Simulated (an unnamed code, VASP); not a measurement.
# Cross-check of EuAg4Sb2 between VASP and the unnamed code

Wanted: the spread between two codes on one cell, functional and k mesh. The cell is taken from a series of VASP runs on this material, whose earlier steps may have relaxed, scaled or displaced it; both programs get it as it stands.

Program: the unnamed code. Level of theory: plane waves, with VASP 6.6.1 beside it; single point at PBEsol, DFT+U and band structure at PBEsol, DFT+U. Results are calculated unless marked as measured.

### 1. The starting structure

The structure is trigonal, space group R-3m (No. 166). Conventional cell: a = 4.667 Å, b = 4.667 Å, c = 24.453 Å, α = 90.00°, β = 90.00°, γ = 120.00°. Eu has 6 Sb at 3.27 Å and 2 Ag at 3.50 Å nearest. Nearest to Ag lie 4 Sb at 2.80 to 3.16 Å and 9 Ag at 2.87 to 3.44 Å and 1 Eu at 3.50 Å. Ag has 3 Sb at 2.77 Å and 3 Ag at 2.87 Å nearest. Sb has 7 Ag at 2.77 to 3.16 Å and 3 Eu at 3.27 Å nearest. Farther neighbours are not listed.

### 2. VASP: single point, PBEsol, DFT+U

A single point gives forces, pressure and levels at one fixed geometry, so differences don't come from the geometry; what else differs is listed under the comparison.

Lines of VASP's logs that name or quote its potential files are left out.

File INCAR:

```
SYSTEM = EuAg4Sb2
PREC = Accurate
ENCUT = 450
EDIFF = 1E-06
NELM = 150
ISMEAR = 1
SIGMA = 0.2
LREAL = .FALSE.
ALGO = Normal
GGA = PS
NBANDS = 47
ISPIN = 2
MAGMOM = 7 0 0 0 0 0 0
LDAU = .TRUE.
LDAUTYPE = 2
LDAUL = 3 -1 -1
LDAUU = 7 0 0
LDAUJ = 0 0 0
LDAUPRINT = 1
LASPH = .TRUE.
LMAXMIX = 6
AMIX = 0.2
BMIX = 1E-04
AMIX_MAG = 0.8
BMIX_MAG = 1E-04
LORBIT = 11
LWAVE = .FALSE.
LCHARG = .TRUE.
ISIF = 2
LELF = .TRUE.
LVHAR = .TRUE.
```

File POSCAR:

```
EuAg4Sb2
1.0
    2.3332787464      1.3471191123      8.1510520038
   -2.3332787464      1.3471191123      8.1510520038
    0.0000000000     -2.6942382246      8.1510520038
Eu Ag Sb
1 4 2
Direct
    0.0000000000      0.0000000000      0.0000000000
    0.1430778566      0.1430778566      0.1430778566
    0.8569221434      0.8569221434      0.8569221434
    0.4358117185      0.4358117185      0.4358117185
    0.5641882815      0.5641882815      0.5641882815
    0.2577397176      0.2577397176      0.2577397176
    0.7422602824      0.7422602824      0.7422602824
```

File KPOINTS:

```
Automatic mesh
0
Gamma
6 6 6
0 0 0
```

PAW data sets: Eu, Ag and Sb (PBE family, release 64).

The run is started by

```
$ mpirun -np 4 vasp_std
```

Numbers of over 12 decimals in the logs are rounded to 6 here.

The log of the run:

```text
[banner, memory and clock lines left out]
running    4 mpi-ranks, on    1 nodes
 distrk:  each k-point on    4 cores,    1 groups
 distr:  one band on    1 cores,    4 groups

 POSCAR found type information on POSCAR EuAgSb
 POSCAR found :  3 types and       7 ions
|                                                                             |
|               ----> ADVICE to this user running VASP <----                  |
|                                                                             |
|     You enforced a specific xc type in the INCAR file but a different       |
|     [... a line on the potential file left out ...]
|     I HOPE YOU KNOW WHAT YOU ARE DOING!                                     |
|                                                                             |

 LDA part: xc-table for (Slater+PW92), standard interpolation
|                                                                             |
|           W    W    AA    RRRRR   N    N  II  N    N   GGGG   !!!           |
|           W    W   A  A   R    R  NN   N  II  NN   N  G    G  !!!           |
|           W    W  A    A  R    R  N N  N  II  N N  N  G       !!!           |
|           W WW W  AAAAAA  RRRRR   N  N N  II  N  N N  G  GGG   !            |
|           WW  WW  A    A  R   R   N   NN  II  N   NN  G    G                |
|           W    W  A    A  R    R  N    N  II  N    N   GGGG   !!!           |
|                                                                             |
|     The number of bands has been changed from the values supplied in        |
|     The orbitals not found in the WAVECAR file will be initialized with     |
|     random numbers, which is usually adequate. For correlated               |
|     calculations, however, you should redo the groundstate calculation.     |
|     I found NBANDS = 47. Now, NBANDS = 48.                                  |
|                                                                             |

 POSCAR, INCAR and KPOINTS ok, starting setup
 FFT: planning ... GRIDC
 FFT: planning ... GRID_SOFT
 FFT: planning ... GRID
 WAVECAR not read
 entering main loop
       N       E                     dE             d eps       ncg     rms          rms(c)
DAV:   1     0.451144257552E+03    0.45114E+03   -0.27463E+04  9216   0.423E+03
DAV:   2     0.173034725543E+02   -0.43384E+03   -0.39804E+03  9704   0.610E+02
DAV:   3    -0.279806013365E+02   -0.45284E+02   -0.44296E+02  9304   0.118E+02
DAV:   4    -0.314597145320E+02   -0.34791E+01   -0.34604E+01 11880   0.236E+01
DAV:   5    -0.316709169030E+02   -0.21120E+00   -0.21105E+00 10168   0.684E+00    0.359E+01
DAV:   6    -0.354939416906E+02   -0.38230E+01   -0.74371E+00 10472   0.645E+01    0.204E+01
DAV:   7    -0.355264961816E+02   -0.32554E-01   -0.32916E+00  9016   0.176E+01    0.124E+01
DAV:   8    -0.354776951173E+02    0.48801E-01   -0.48425E-01 10680   0.131E+01    0.955E+00
DAV:   9    -0.354807782706E+02   -0.30832E-02   -0.95392E-02 10864   0.284E+00    0.740E+00
DAV:  10    -0.354705748879E+02    0.10203E-01   -0.32922E-02 10440   0.361E+00    0.373E+00
DAV:  11    -0.354721059998E+02   -0.15311E-02   -0.71511E-03 10696   0.137E+00    0.231E+00
DAV:  12    -0.354697838644E+02    0.23221E-02   -0.85694E-03  9536   0.198E+00    0.400E-01
DAV:  13    -0.354695794861E+02    0.20438E-03   -0.19470E-03 10744   0.538E-01    0.633E-01
DAV:  14    -0.354695905811E+02   -0.11095E-04   -0.34744E-04 10160   0.829E-02    0.383E-01
DAV:  15    -0.354695986884E+02   -0.81073E-05   -0.59300E-05 10992   0.965E-02    0.184E-01
DAV:  16    -0.354695979552E+02    0.73315E-06   -0.21079E-05  9328   0.450E-02    0.441E-02
DAV:  17    -0.354695964688E+02    0.14865E-05   -0.61738E-06  8312   0.212E-02    0.225E-02
DAV:  18    -0.354695958171E+02    0.65170E-06   -0.16218E-06  5480   0.185E-02
   1 F= -.35469596E+02 E0= -.35469729E+02  d E =0.399083E-03  mag=     7.0485
```

Hardware: 4 MPI ranks of Intel Xeon 6975P-C (Granite Rapids), shared host.

Parts of OUTCAR (step 2):

```text
ion  position               nearest neighbor table
   1  0.000  0.000  0.000-   7 3.27   6 3.27   7 3.27   7 3.27   6 3.27   6 3.27   3 3.50   2 3.50

  LATTYP: Found a trigonal (rhomboedric) cell.
 ALAT       =     8.5847870317
 COS(alpha) =     0.8522579250

 Subroutine GETGRP returns: Found 12 space group operations
 (whereof 12 operations were pure point group operations)

The static configuration has the point symmetry D_3d.

 Found     32 irreducible k-points:

   k-points           NKPTS =     32   k-points in BZ     NKDIM =     32   number of bands    NBANDS=     48

   dimension x,y,z NGX =    60 NGY =   60 NGZ =   60
   dimension x,y,z NGXF=   120 NGYF=  120 NGZF=  120

   ENCUT  =  450.0 eV  33.07 Ry    5.75 a.u.  14.85 14.85 14.85*2*pi/ulx,y,z

   NELECT =      71.0000    total number of electrons

 k-points in reciprocal lattice and weights: Automatic mesh
   0.00000000  0.00000000  0.00000000       0.005
   0.16666667  0.00000000  0.00000000       0.028
   0.33333333  0.00000000  0.00000000       0.028
   0.50000000  0.00000000 -0.00000000       0.014
   0.16666667  0.16666667  0.00000000       0.028
   0.33333333  0.16666667  0.00000000       0.056
   0.50000000  0.16666667  0.00000000       0.056
  -0.33333333  0.16666667 -0.00000000       0.056
  -0.16666667  0.16666667  0.00000000       0.028
[...]
-0.33333333  0.50000000  0.33333333       0.028
   0.50000000  0.50000000  0.50000000       0.005

atom =   1  type =  1  l = 3

 onsite density matrix

spin component  1

  0.9755  0.0000 -0.0000  0.0017 -0.0000 -0.0000  0.0000
  0.0000  0.9718  0.0000  0.0000 -0.0015  0.0000  0.0000
 -0.0000  0.0000  0.9771  0.0000  0.0000 -0.0015 -0.0000
  0.0017  0.0000  0.0000  0.9747 -0.0000 -0.0000 -0.0000
 -0.0000 -0.0015  0.0000 -0.0000  0.9771  0.0000 -0.0000
 -0.0000  0.0000 -0.0015 -0.0000  0.0000  0.9718  0.0000
  0.0000  0.0000 -0.0000 -0.0000 -0.0000  0.0000  0.9776

spin component  2

  0.0009  0.0000 -0.0000 -0.0007  0.0000  0.0000  0.0000
  0.0000  0.0013 -0.0000 -0.0000  0.0001 -0.0000 -0.0000
 -0.0000 -0.0000  0.0007  0.0000  0.0000  0.0001 -0.0000
 -0.0007 -0.0000  0.0000  0.0011  0.0000 -0.0000  0.0000
  0.0000  0.0001  0.0000  0.0000  0.0007  0.0000 -0.0000
  0.0000 -0.0000  0.0001 -0.0000  0.0000  0.0013 -0.0000
  0.0000 -0.0000 -0.0000  0.0000 -0.0000 -0.0000  0.0005

 occupancies and eigenvectors

  o =  0.0003  v =  0.0000  0.0000  0.0000  0.0000  0.0000  0.0000  0.0000 -0.7638 -0.0000 -0.0000 -0.6455  0.0000 -0.0000  0.0000      0.0000  0.0000  0.0000  0.0000  0.0000  0.0000  0.0000  0.0000  0.0000  0.0000  0.0000  0.0000  0.0000  0.0000
  o =  0.0005  v =  0.0000  0.0000  0.0000  0.0000  0.0000  0.0000  0.0000  0.0000 -0.0000  0.0000  0.0000  0.0000 -0.0000  1.0000      0.0000  0.0000  0.0000  0.0000  0.0000  0.0000  0.0000  0.0000  0.0000  0.0000  0.0000  0.0000  0.0000  0.0000
  o =  0.0007  v =  0.0000  0.0000  0.0000  0.0000  0.0000  0.0000  0.0000 -0.0000 -0.0000 -0.9835  0.0000  0.0000  0.1812  0.0000      0.0000  0.0000  0.0000  0.0000  0.0000  0.0000  0.0000  0.0000  0.0000  0.0000  0.0000  0.0000  0.0000  0.0000
  o =  0.0007  v =  0.0000  0.0000  0.0000  0.0000  0.0000  0.0000  0.0000  0.0000 -0.1812  0.0000  0.0000  0.9835 -0.0000 -0.0000      0.0000  0.0000  0.0000  0.0000  0.0000  0.0000  0.0000  0.0000  0.0000  0.0000  0.0000  0.0000  0.0000  0.0000
  o =  0.0013  v =  0.0000  0.0000  0.0000  0.0000  0.0000  0.0000  0.0000 -0.0000  0.0000  0.1812  0.0000  0.0000  0.9835 -0.0000      0.0000  0.0000  0.0000  0.0000  0.0000  0.0000  0.0000  0.0000  0.0000  0.0000  0.0000  0.0000  0.0000  0.0000
  o =  0.0013  v =  0.0000  0.0000  0.0000  0.0000  0.0000  0.0000  0.0000  0.0000  0.9835 -0.0000 -0.0000  0.1812 -0.0000 -0.0000      0.0000  0.0000  0.0000  0.0000  0.0000  0.0000  0.0000  0.0000  0.0000  0.0000  0.0000  0.0000  0.0000  0.0000
[...]
o =  0.9734  v =  0.6267  0.0000  0.0000 -0.7793  0.0000  0.0000  0.0000  0.0000  0.0000  0.0000  0.0000  0.0000  0.0000  0.0000      0.0000  0.0000  0.0000  0.0000  0.0000  0.0000  0.0000  0.0000  0.0000  0.0000  0.0000  0.0000  0.0000  0.0000
  o =  0.9769  v =  0.7793 -0.0000  0.0000  0.6267 -0.0000 -0.0000 -0.0000  0.0000  0.0000  0.0000  0.0000  0.0000  0.0000  0.0000      0.0000  0.0000  0.0000  0.0000  0.0000  0.0000  0.0000  0.0000  0.0000  0.0000  0.0000  0.0000  0.0000  0.0000
  o =  0.9775  v =  0.0000  0.0000 -0.9664  0.0000 -0.0000  0.2572 -0.0000  0.0000  0.0000  0.0000  0.0000  0.0000  0.0000  0.0000      0.0000  0.0000  0.0000  0.0000  0.0000  0.0000  0.0000  0.0000  0.0000  0.0000  0.0000  0.0000  0.0000  0.0000
  o =  0.9775  v =  0.0000 -0.2572 -0.0000  0.0000  0.9664  0.0000  0.0000  0.0000  0.0000  0.0000  0.0000  0.0000  0.0000  0.0000      0.0000  0.0000  0.0000  0.0000  0.0000  0.0000  0.0000  0.0000  0.0000  0.0000  0.0000  0.0000  0.0000  0.0000
  o =  0.9776  v = -0.0000  0.0000 -0.0000  0.0000 -0.0000  0.0000  1.0000  0.0000  0.0000  0.0000  0.0000  0.0000  0.0000  0.0000      0.0000  0.0000  0.0000  0.0000  0.0000  0.0000  0.0000  0.0000  0.0000  0.0000  0.0000  0.0000  0.0000  0.0000

 average (electrostatic) potential at core
       1 -33.4641       2 -72.0412       3 -72.0412       4 -72.1940       5 -72.1940
       6 -85.0468       7 -85.0468

 E-fermi :   7.2962

 spin component 1
 k-point     1 :       0.0000    0.0000    0.0000
  band No.  band energies     occupation
    ...
     33       5.6303      1.00000
     34       5.6578      1.00000
     35       6.6369      1.00002
     36       6.6369      1.00002
     37       6.7942      1.00111
     38       7.4921     -0.02286
     39       8.0248     -0.00000
     40       8.0248     -0.00000
     41       8.5088     -0.00000
     42       8.5923     -0.00000
    ...

 k-point     2 :       0.1667    0.0000    0.0000
  band No.  band energies     occupation
    ...
     35       5.7377      1.00000
     36       6.1845      1.00000
     37       6.4425      1.00000
     38       7.1484      0.97264
     39       7.2126      0.82180
     40       8.2856     -0.00000
     41       8.4514     -0.00000
     42       8.8294     -0.00000
     43       9.8997     -0.00000
     44      10.0330     -0.00000
    ...

 k-point     3 :       0.3333    0.0000    0.0000
  band No.  band energies     occupation
    ...
     35       5.6346      1.00000
     36       5.7038      1.00000
     37       5.7039      1.00000
     38       6.0269      1.00000
     39       6.8674      1.00489
     40       8.0587     -0.00000
     41       8.8446     -0.00000
     42       9.1397     -0.00000
     43      10.1370     -0.00000
     44      10.2149     -0.00000
    ...

 k-point     4 :       0.5000    0.0000   -0.0000
  band No.  band energies     occupation
    ...
     35       5.6325      1.00000
     36       5.6456      1.00000
     37       5.6559      1.00000
     38       5.6837      1.00000
     39       6.7998      1.00125
     40       8.1190     -0.00000
     41       8.9100     -0.00000
     42       9.3417     -0.00000
     43       9.8433     -0.00000
     44      10.2280     -0.00000
    ...

 k-point     5 :       0.1667    0.1667    0.0000
  band No.  band energies     occupation
    ...
     34       5.6373      1.00000
     35       5.7702      1.00000
     36       6.0677      1.00000
     37       6.3682      1.00000
     38       7.0248      1.03323
     39       7.4177      0.07667
     40       8.2006     -0.00000
     41       8.6937     -0.00000
     42       9.0721     -0.00000
     43       9.7662     -0.00000
    ...

 k-point     6 :       0.3333    0.1667    0.0000
  band No.  band energies     occupation
    ...
     35       5.6477      1.00000
     36       5.7043      1.00000
     37       5.8496      1.00000
     38       6.0520      1.00000
     39       6.5499      1.00000
     40       8.2902     -0.00000
     41       9.1895     -0.00000
     42       9.4262     -0.00000
     43       9.8221     -0.00000
     44      10.1654     -0.00000
    ...

  Total       -0.0035738     -0.0035738      0.0242235      0.0000000      0.0000000      0.0000000
  in kB       -0.0372478     -0.0372478      0.2524703      0.0000000      0.0000000      0.0000000
  external PRESSURE =       0.0593249 kB  Pullay stress =       0.0000000 kB

  energy-cutoff  :      450.00
  volume of cell :      153.72
      direct lattice vectors                 reciprocal lattice vectors
     2.333278746  1.347119112  8.151052004     0.214290727  0.123720809  0.040894517
    -2.333278746  1.347119112  8.151052004    -0.214290727  0.123720809  0.040894517
     0.000000000 -2.694238225  8.151052004     0.000000000 -0.247441618  0.040894517

 POSITION                                       TOTAL-FORCE (eV/Angst)
 -----------------------------------------------------------------------------------
      0.00000      0.00000      0.00000         0.000000      0.000000      0.000000
      0.00000      0.00000      3.49871         0.000000     -0.000000     -0.009187
      0.00000      0.00000     20.95445         0.000000      0.000000      0.009187
      0.00000      0.00000     10.65697         0.000000      0.000000      0.007152
      0.00000      0.00000     13.79618         0.000000      0.000000     -0.007152
      0.00000      0.00000      6.30255         0.000000      0.000000     -0.000526
      0.00000      0.00000     18.15061         0.000000      0.000000      0.000526
 -----------------------------------------------------------------------------------
    total drift:                                0.000000      0.000000     -0.000000

  FREE ENERGIE OF THE ION-ELECTRON SYSTEM (eV)
  ---------------------------------------------------
  free  energy   TOTEN  =       -35.4695958171 eV

  energy  without entropy=      -35.4699949002  energy(sigma->0) =      -35.46972884

 total charge
# of ion       s       p       d       f       tot
--------------------------------------------------
    1        2.025   5.736   0.301   6.824  14.886
    2        0.372   0.308   9.176   0.000   9.856
    3        0.372   0.308   9.176   0.000   9.856
    4        0.409   0.338   9.153   0.000   9.900
    5        0.409   0.338   9.153   0.000   9.900
    6        1.128   1.306   0.036   0.000   2.469
    7        1.128   1.306   0.036   0.000   2.469
--------------------------------------------------
tot          5.843   9.639  37.030   6.824  59.336

 magnetization (x)
# of ion       s       p       d       f       tot
--------------------------------------------------
    1       -0.012  -0.103   0.059   6.812   6.756
    2        0.000  -0.000  -0.003   0.000  -0.002
    3        0.000  -0.000  -0.003   0.000  -0.002
    4       -0.004   0.000  -0.002   0.000  -0.006
    5       -0.004   0.000  -0.002   0.000  -0.006
    6       -0.005  -0.014   0.001   0.000  -0.018
    7       -0.005  -0.014   0.001   0.000  -0.018
--------------------------------------------------
tot         -0.029  -0.131   0.052   6.812   6.704

[... 6 further parts left out ...]
```

The cell holds one magnetic atom, so no antiferromagnetic order fits into it. Experiment finds antiferromagnetic order in this phase (below 10.5 K, arxiv:2406.18252), so this ferromagnetic run describes another state.

(Part 1 of 3 ends here.)

[Lines on the potential files, build, host, timing and source positions are cut from VASP's logs without a mark.]

[Logs are printed without paths, hosts, clocks, repeated set-up lines and the standing remarks that a program may print on its own settings, such as how far it seeks lower states.]

[Hosts, paths, dates, database ids (printed as entryN), source tags and the programs' standing remarks are cut or masked in the printed files.]
